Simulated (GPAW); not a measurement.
# rock-salt (TiN)₁₋ₓ(ZrN)ₓ at x = 0.125: the N K absorption edge, part 2 of 3

What does the N K edge look like in rock-salt (TiN)₁₋ₓ(ZrN)ₓ at x = 0.125?

GPAW 26.7.0; X-ray absorption from dipole matrix elements to empty bands, plane-wave PAW LDA.

So far. Step 3 (Ground state of the crystal): The mesh shows no gap, so the system is treated as a metal and the core electron is put at the Fermi level (neutral cell).

### Step 5. Spectrum with XCH, N atom 2

The holes are 6.1 Å apart. In GPAW the data set carries the hole's charge, so charge=0 means a charged cell and charge=-1 a neutral one. The excited electron is kept in the cell, where it fills the lowest empty states and screens the hole. After the field has converged, empty bands are computed with the density fixed and the dipole matrix elements are summed.

The absorber has 1 Ti at 2.09 Å, 4 Ti at 2.14 Å and 1 Zr at 2.19 Å (distorted octahedral).

xas.py

```python
import numpy as np
from ase import Atoms
from ase.parallel import parprint, paropen
from gpaw import GPAW, PW, FermiDirac, Mixer, MixerDif, setup_paths
from gpaw.test import gen
setup_paths.insert(0, '.')
gen('N', name='fch1s', xcname='LDA', corehole=(1, 0, 1), write_xml=True)
from gpaw.mpi import world
world.barrier()

atoms = Atoms('TiNTiNTiNTiNTiNTiNZrNTiN',
    cell=[[0, 4.28225, 4.28225],
     [4.28225, 0, 4.28225],
     [4.28225, 4.28225, 0]],
    scaled_positions=[[0.9996782, 0.9999579, 0.9992678],
     [0.7545484, 0.2450556, 0.2551688],
     [0.9985847, 0.0006936, 0.4993551],
     [0.7544739, 0.2450997, 0.7439216],
     [0.9995145, 0.5005072, 0.0002834],
     [0.7490531, 0.7504407, 0.2498084],
     [0.998809, 0.5000833, 0.4999436],
     [0.7548126, 0.7559229, 0.7441854],
     [0.4994053, 0.0005235, 0.9994601],
     [0.2436323, 0.2450461, 0.2552057],
     [0.4989375, 0.0001945, 0.4992414],
     [0.2491818, 0.250356, 0.7498425],
     [0.49942, 0.5004356, 0.9998199],
     [0.2433475, 0.7560869, 0.2551224],
     [0.4981045, 0.5010437, 0.5000098],
     [0.2435768, 0.7561858, 0.7439491]],
    pbc=True)
atoms.calc = calc = GPAW(legacy_gpaw=True, mode=PW(500, force_complex_dtype=True), xc='LDA', setups={1: 'fch1s'},
    kpts={'size': (4, 4, 4), 'gamma': True}, occupations=FermiDirac(0.1),
    charge=-1, mixer=Mixer(0.1, 5, 50), maxiter=150,
    convergence={'density': 0.0001, 'eigenstates': 1e-6}, txt='scf.txt')
energy = atoms.get_potential_energy() + calc.get_reference_energy()
ef = calc.get_fermi_level()
out = dict(energy=energy, fermi=ef, forces=atoms.get_forces().tolist())
parprint(f'all-electron energy {energy:.4f} eV, Fermi level {ef:.4f} eV')
ev = np.array([[calc.get_eigenvalues(k, s) for k in range(len(calc.get_ibz_k_points()))] for s in range(calc.get_number_of_spins())])
out['homo'], out['lumo'], out['counts'] = ev[ev < ef].max(), ev[ev > ef].min(), sorted(set((ev < ef).sum((0, 2)).tolist()))
out['filled'] = (ev[:, 0] < ef).sum(1).tolist()

from ase.units import Ha
from gpaw.xas import dipole_matrix_elements
nb = int(calc.get_number_of_electrons() / 2) + 122
top, nb = nb, nb + 8 + nb // 12
nscf = calc.fixed_density(kpts={'size': (6, 6, 6), 'gamma': True}, nbands=nb,
    convergence={'bands': top, 'eigenstates': 5e-3}, maxiter=60, txt='nscf.txt')
cell = atoms.cell.array
ops = [cell.T @ U.T @ np.linalg.inv(cell.T) for U in nscf.wfs.kd.symmetry.op_scc]
E = np.arange(-6, 30, 0.1)
fwhm = np.interp(E, [4, 25], [0.9, 3.5])
Y, X, zero, highest = 0, 0, 1e9, 1e9
for spin in range(nscf.get_number_of_spins()):
    wfs = nscf.wfs
    mine = wfs.bd.get_slice()  # this rank's bands
    A = dipole_matrix_elements(wfs.setups[1])
    eps = np.zeros((wfs.kd.nibzkpts, nb))
    d = np.zeros((3, A.shape[1], wfs.kd.nibzkpts, nb), complex)
    for kpt in wfs.kpt_u:
        if kpt.s == spin and 1 in kpt.P_ani:
            eps[kpt.k, mine] = kpt.eps_n * Ha
            d[:, :, kpt.k, mine] = (kpt.weight * wfs.nspins / 2) ** 0.5 * np.inner(A, kpt.P_ani[1])
    world.sum(eps)
    world.sum(d)
    T = np.einsum('amkn,bmkn->abkn', d, d.conj()).real
    T = sum(np.einsum('ai,ijkn,bj->abkn', R, T, R) for R in ops) / len(ops)
    empty = eps > ef
    zero, highest = min(zero, eps[empty].min()), min(highest, eps[:, top - 1].min())
    lines = [(eps, T, empty)] if spin == 0 else lines + [(eps, T, empty)]
for eps, T, empty in lines:
    f = np.einsum('aakn->akn', T).reshape(3, -1)
    x = eps.ravel() - zero
    w = np.interp(x, E, fwhm) / 2.35482
    g = np.exp(-0.5 * ((E[:, None] - x) / w) ** 2) / (w * (2 * np.pi) ** 0.5)
    Y = Y + (f * empty.ravel()) @ g.T
    X = X + (f * ~empty.ravel()) @ g.T
out.update(E=E.round(2).tolist(), xas=Y.tolist(), xes=X.tolist(), zero=zero, valid=highest - zero, nk=len(eps), nb=nb)
for i in range(0, len(E), 10):
    parprint(f'{E[i]:7.2f}', *(f'{v:10.3e}' for v in Y[:, i]))
import json
with paropen('out.json', 'w') as f:
    json.dump(out, f)
```

Launch:

```
> OMP_NUM_THREADS=1 mpirun -n 4 gpaw python xas.py
```

Numbers of over 12 decimals in the logs are rounded to 6 here.

The program printed:

```text
Input parameters:
  charge: -1
  convergence: {density: 0.0001,
                eigenstates: 1e-06}
  kpts: {gamma: True,
         size: (4, 4, 4)}
  maxiter: 150
  mixer: {backend: pulay,
          beta: 0.1,
          method: separate,
          nmaxold: 5,
          weight: 50}
  mode: {ecut: 500.0,
         force_complex_dtype: True,
         name: pw}
  occupations: {fixmagmom: False,
                name: fermi-dirac,
                width: 0.1}
  setups: {1: fch1s}

Initialize ...

[... PAW data sets ...]

Reference energy: -271354.461412  # eV

Spin-paired calculation

[... convergence settings ...]
Symmetries present (total): 1
  [... symmetry matrices ...]

64 k-points: 4 x 4 x 4 Monkhorst-Pack grid + [1/8,1/8,1/8]
36 k-points in the irreducible part of the Brillouin zone
       k-points in crystal coordinates                weights
   0:     0.00000000    0.00000000    0.00000000          1/64
   1:     0.00000000    0.00000000    0.25000000          2/64
   2:     0.00000000    0.00000000    0.50000000          1/64
   3:     0.00000000    0.25000000   -0.25000000          2/64
   4:     0.00000000    0.25000000    0.00000000          2/64
   5:     0.00000000    0.25000000    0.25000000          2/64
   6:     0.00000000    0.25000000    0.50000000          2/64
   7:     0.00000000    0.50000000    0.00000000          1/64
   8:     0.00000000    0.50000000    0.25000000          2/64
   9:     0.00000000    0.50000000    0.50000000          1/64
          ...
  35:     0.50000000    0.50000000    0.50000000          1/64

Wave functions: Plane wave expansion
  Cutoff energy: 500.000 eV
  Number of coefficients (min, max): 3943, 4001
  Pulay-stress correction: 0.000000 eV/Ang^3 (de/decut=0.000000)
  Using FFTW library
  Wavefunction extrapolation:
    Improved wavefunction reuse through dual PAW basis

Occupation numbers: Fermi-Dirac:
  width: 0.1000  # eV

Eigensolver
   Davidson(niter=2)

Densities:
  Coarse grid: 32*32*32 grid
  Fine grid: 64*64*64 grid
  Total Charge: 0.000000

Density mixing:
  Method: separate
  Backend: pulay
  Linear mixing parameter: 0.1
  old densities: 5
  Width of damping distribution: 1.1
  Damping of long wavelength oscillations: 50

[... Hamiltonian set-up ...]
Number of atoms: 16
Number of atomic orbitals: 136
Number of bands in calculation: 87
Number of valence electrons: 137
Bands to converge: occupied

... initialized

Initializing position-dependent things.

Density initialized from atomic densities
Creating initial wave functions:
  87 bands from LCAO basis set

                           Ti

                    N
               Ti
        Ti    N
          Ti   N    Zr
        N     Ti   N

             N Ti
        Ti    N
       N

Atomic positions and initial magnetic moments

Positions:
   0 Ti     8.561184    8.559987    8.562942    ( 0.0000,  0.0000,  0.0000)
   1 N      2.142086    4.323861    4.280554    ( 0.0000,  0.0000,  0.0000)
   2 Ti     2.141334    6.414553    4.279160    ( 0.0000,  0.0000,  0.0000)
   3 N      4.235236    6.416504    4.280424    ( 0.0000,  0.0000,  0.0000)
   4 Ti     2.144511    4.281385    6.423468    ( 0.0000,  0.0000,  0.0000)
   5 N      4.283317    4.277375    6.421207    ( 0.0000,  0.0000,  0.0000)
   6 Ti     4.282365    6.418033    6.418632    ( 0.0000,  0.0000,  0.0000)
[...]
13 N      4.330251    2.134573    4.279828    ( 0.0000,  0.0000,  0.0000)
  14 Ti     4.286761    4.274175    4.278602    ( 0.0000,  0.0000,  0.0000)
  15 N      6.423953    4.228833    4.281233    ( 0.0000,  0.0000,  0.0000)

Unit cell:
           periodic     x           y           z      points  spacing
  1. axis:    yes    0.000000    4.282250    4.282250    32     0.1545
  2. axis:    yes    4.282250    0.000000    4.282250    32     0.1545
  3. axis:    yes    4.282250    4.282250    0.000000    32     0.1545

  Lengths:   6.056016   6.056016   6.056016
  Angles:   60.000000  60.000000  60.000000

Effective grid spacing dv^(1/3) = 0.1686

iter:   1  -196.632110
iter:   2  -184.529147   -0.34  -1.01
iter:   3  -175.265046   +0.31  -1.12
iter:   4  -175.388905   -0.65  -1.50
iter:   5  -175.558653   -1.57  -1.53
iter:   6  -175.382326   -0.99  -1.54
iter:   7  -175.316310   -2.15  -2.00
iter:   8  -175.206747   -1.34  -2.00
iter:   9  -175.159591   -2.13  -2.42
iter:  10  -175.150743c  -2.88  -2.66
iter:  11  -175.152265c  -3.21  -2.84
iter:  12  -175.150268c  -3.63  -2.94
iter:  13  -175.149739c  -3.78  -3.16
iter:  14  -175.149660c  -4.18  -3.27
iter:  15  -175.149662c  -4.61  -3.63
iter:  16  -175.149671c  -5.00  -3.70
iter:  17  -175.149682c  -5.37  -3.80
iter:  18  -175.149674c  -5.75  -3.97
iter:  19  -175.149673c  -5.99  -4.16c
iter:  20  -175.149673c  -6.38c -4.50c

Converged after 20 iterations.

Dipole moment: (-0.247307, 0.515724, 0.229695) |e|*Ang

Energy contributions relative to reference atoms: (reference = -271354.461412)

Kinetic:       +116.815103
Potential:     -125.346045
External:        +0.000000
XC:            -165.734837
Entropy (-ST):   -0.265995
Local:           -0.750898
SIC:             +0.000000
--------------------------
Free energy:   -175.282670
Extrapolated:  -175.149673

Showing only first 2 kpts
 Kpt  Band  Eigenvalues  Occupancy
  0    66      9.85586    2.00000
  0    67     11.54847    1.99596
  0    68     11.54862    1.99596
  0    69     11.54960    1.99592

  1    66     10.27576    2.00000
  1    67     11.90414    1.86756
  1    68     11.90498    1.86651
[...]
Fermi level: 12.16877

No gap
No difference between direct/indirect transitions

Forces in eV/Ang:
  0 Ti   -1.09565   -0.03985   -0.00039
  1 N    -0.00258    0.05354   -0.00162
  2 Ti   -0.00131    1.25516    0.01442
  3 N    -0.04443   -0.04379   -0.00487
  4 Ti   -0.01032   -0.06359    1.11120
  5 N    -0.00705    0.00968   -0.00004
  6 Ti    0.00356    0.00363    0.02307
[...]
13 N     0.04825   -0.04742    0.00365
 14 Ti    1.10303   -0.02238    0.01152
 15 N     0.00095    0.03127   -0.01349
Scalar-relativistic atomic LDA calculation for N (Nitrogen, Z=7)
Core hole in 1s state (1s occupation: 1.0)
300 radial gridpoints.
|------------------------------------------------|
|------------------------------------------------|
[... the atom generator's iteration count ...]

Energy contributions:
-------------------------
Kinetic:      +38.530757
XC:            -4.452581
Potential:    -72.816894
-------------------------
Total:        -38.738717

state      eigenvalue         ekin         rmax
-----------------------------------------------
1s^1.0 :   -16.643762    23.347388        0.145
2s^2.0 :    -1.332146     3.154276        0.915
2p^3.0 :    -0.925852     2.958273        0.782
-----------------------------------------------
(units: Bohr and Hartree)

Generating PAW setup
Kinetic energy of the core from tauc = 23.362075
Cutoffs:
rc(s)=1.140
rc(p)=1.000
rc(d)=1.090
rc(vbar)=1.120
rc(comp)=1.090
rc(nct)=1.140

Kinetic energy of the core states: 23.347388
Charge: 1.0
Core electrons: 1.0
Valence electrons: 5.0
Pseudo-core charge: 0.003881
Shape function alpha=8.417
Pseudo-electron charge 4.904142
state    eigenvalue         norm
--------------------------------
2s(2) :    -1.332146     1.098259
*s    :    -0.332146
2p(3) :    -0.925852     0.901248
*p    :     0.074148
*d    :     0.000000
--------------------------------

Diagonalizing with gridspacing h=0.050

state   all-electron     PAW
-------------------------------
2s:      -1.332146    -1.333594
2p:      -0.925852    -0.929974
*d:                   -0.063788
*f:                   -0.013854
-------------------------------
all-electron energy -271529.6111 eV, Fermi level 12.1688 eV
[...]
27.00  1.224e-04  1.270e-04  1.219e-04
  28.00  1.429e-04  1.325e-04  1.425e-04
  29.00  1.579e-04  1.381e-04  1.577e-04
```

The job ended after 9.8 min (4 MPI ranks of Arm Neoverse V1, shared host; peak memory 1 GiB; 39 min of CPU time).

The N K spectrum, N atom 2, excited-electron core hole (neutral cell) (energy from the lowest empty level; intensity scaled to a mean of 1 over the first 20 eV):

```csv
E (eV),isotropic,ε ∥ x,ε ∥ y
-2.0,0.00,0.00,0.00
-1.0,0.01,0.01,0.01
0.0,0.67,0.60,0.80
1.0,1.53,1.49,1.62
2.0,2.01,2.43,1.18
3.0,1.42,1.71,0.83
4.0,1.50,1.70,1.08
5.0,0.77,1.06,0.19
6.0,0.64,0.22,1.49
7.0,1.15,0.65,2.13
8.0,1.06,0.95,1.28
9.0,0.90,0.89,0.93
10.0,1.13,1.15,1.09
11.0,1.41,1.51,1.22
12.0,1.60,1.72,1.36
13.0,1.21,1.25,1.12
14.0,0.62,0.56,0.74
15.0,0.41,0.36,0.52
16.0,0.48,0.48,0.46
17.0,0.58,0.63,0.49
18.0,0.54,0.58,0.46
19.0,0.42,0.43,0.41
20.0,0.35,0.34,0.38
21.0,0.32,0.31,0.34
22.0,0.31,0.31,0.31
23.0,0.34,0.35,0.33
24.0,0.42,0.43,0.42
25.0,0.59,0.58,0.62
26.0,0.81,0.78,0.87
27.0,1.00,0.99,1.02
28.0,1.12,1.15,1.07
29.0,1.22,1.27,1.11
```

Main maxima below 24 eV (height): 1.8 eV (2.13), 3.8 eV (1.52), 7.4 eV (1.21), 11.9 eV (1.60) and 17.3 eV (0.59). A K edge sees empty p states; the first features are N p mixed into the empty d states of the Ti and Zr neighbours, and the broad ones above probably into the cations' higher empty bands.

The total-energy difference is 401.65 eV. One term is added: -7.76 eV, since the hole is spin-paired here and a spin-polarised one costs that much less in the free atom (computed apart). The photon energy is then 393.89 eV. The functional leaves an error in such absolute values: in the free atom LDA prices this hole 3.5 eV below PBE (computed apart), and PBE is itself good to a few eV.

### Step 6. Reference energy of the cell

The absorbing element, whose data set is made anew, changes for the next run, so it gets a reference energy of its own.

scf.py

```python
import numpy as np
from ase import Atoms
from ase.parallel import parprint, paropen
from gpaw import GPAW, PW, FermiDirac, Mixer, MixerDif, setup_paths
from gpaw.test import gen
setup_paths.insert(0, '.')
gen('Ti', name='nch1s', xcname='LDA', corehole=(1, 0, 0), write_xml=True)
from gpaw.mpi import world
world.barrier()

atoms = Atoms('TiNTiNTiNTiNTiNTiNZrNTiN',
    cell=[[0, 4.28225, 4.28225],
     [4.28225, 0, 4.28225],
     [4.28225, 4.28225, 0]],
    scaled_positions=[[0.9996782, 0.9999579, 0.9992678],
     [0.7545484, 0.2450556, 0.2551688],
     [0.9985847, 0.0006936, 0.4993551],
     [0.7544739, 0.2450997, 0.7439216],
     [0.9995145, 0.5005072, 0.0002834],
     [0.7490531, 0.7504407, 0.2498084],
     [0.998809, 0.5000833, 0.4999436],
     [0.7548126, 0.7559229, 0.7441854],
     [0.4994053, 0.0005235, 0.9994601],
     [0.2436323, 0.2450461, 0.2552057],
     [0.4989375, 0.0001945, 0.4992414],
     [0.2491818, 0.250356, 0.7498425],
     [0.49942, 0.5004356, 0.9998199],
     [0.2433475, 0.7560869, 0.2551224],
     [0.4981045, 0.5010437, 0.5000098],
     [0.2435768, 0.7561858, 0.7439491]],
    pbc=True)
atoms.calc = calc = GPAW(legacy_gpaw=True, mode=PW(500, force_complex_dtype=True), xc='LDA', setups={0: 'nch1s'},
    kpts={'size': (4, 4, 4), 'gamma': True}, occupations=FermiDirac(0.1),
    charge=0, mixer=Mixer(0.1, 5, 50), maxiter=150,
    convergence={'density': 0.0001, 'eigenstates': 1e-6}, txt='scf.txt')
energy = atoms.get_potential_energy() + calc.get_reference_energy()
ef = calc.get_fermi_level()
out = dict(energy=energy, fermi=ef, forces=atoms.get_forces().tolist())
parprint(f'all-electron energy {energy:.4f} eV, Fermi level {ef:.4f} eV')
ev = np.array([[calc.get_eigenvalues(k, s) for k in range(len(calc.get_ibz_k_points()))] for s in range(calc.get_number_of_spins())])
out['homo'], out['lumo'], out['counts'] = ev[ev < ef].max(), ev[ev > ef].min(), sorted(set((ev < ef).sum((0, 2)).tolist()))
out['filled'] = (ev[:, 0] < ef).sum(1).tolist()
import json
with paropen('out.json', 'w') as f:
    json.dump(out, f)
```

Launch:

```
> OMP_NUM_THREADS=1 mpirun -n 4 gpaw python scf.py
```

The program printed:

```text
Input parameters:
  convergence: {density: 0.0001,
                eigenstates: 1e-06}
  kpts: {gamma: True,
         size: (4, 4, 4)}
  maxiter: 150
  mixer: {backend: pulay,
          beta: 0.1,
          method: separate,
          nmaxold: 5,
          weight: 50}
  mode: {ecut: 500.0,
         force_complex_dtype: True,
         name: pw}
  occupations: {fixmagmom: False,
                name: fermi-dirac,
[...]
4s(2) :    -0.168799     0.990650
3p(6) :    -1.425558     0.436626
4p(0) :    -0.056429     0.981035
3d(2) :    -0.164024     0.588737
*d    :     0.835976
--------------------------------

Diagonalizing with gridspacing h=0.050

state   all-electron     PAW
-------------------------------
3s:      -2.287902    -2.288205
3p:      -1.425558    -1.426242
3d:      -0.164024    -0.164519
*f:                    0.065395
-------------------------------
all-electron energy -271931.2592 eV, Fermi level 12.0991 eV
[key lines of the parts left out:]
Converged after 19 iterations.
Dipole moment: (-0.015765, 0.514298, 0.229884) |e|*Ang
Free energy:   -160.192964
Fermi level: 12.09906
```

Run time: 2.1 min. Hardware: 4 MPI ranks; peak memory 0.4 GiB.

Reference energy: -271931.259 eV with the cores included.

[end of part 2 of 3]

[Banner, clock and machine lines of the logs are left out without a mark of their own.]

[Logs are printed without paths, hosts, clocks, repeated set-up lines and the standing remarks that a program may print on its own settings, such as how far it seeks lower states.]

[Hosts, paths, dates, database ids (printed as entryN), source tags and the programs' standing remarks are cut or masked in the printed files.]

[Lists of maxima count a maximum above −3 eV only where it reaches 4 % of the highest in the window and stands out from its surroundings by 2 % of it (1.5 % where it reaches 55 %); shoulders and weaker maxima are passed over, and of the rest the first, up to two pre-edge ones and the few strongest are named.]
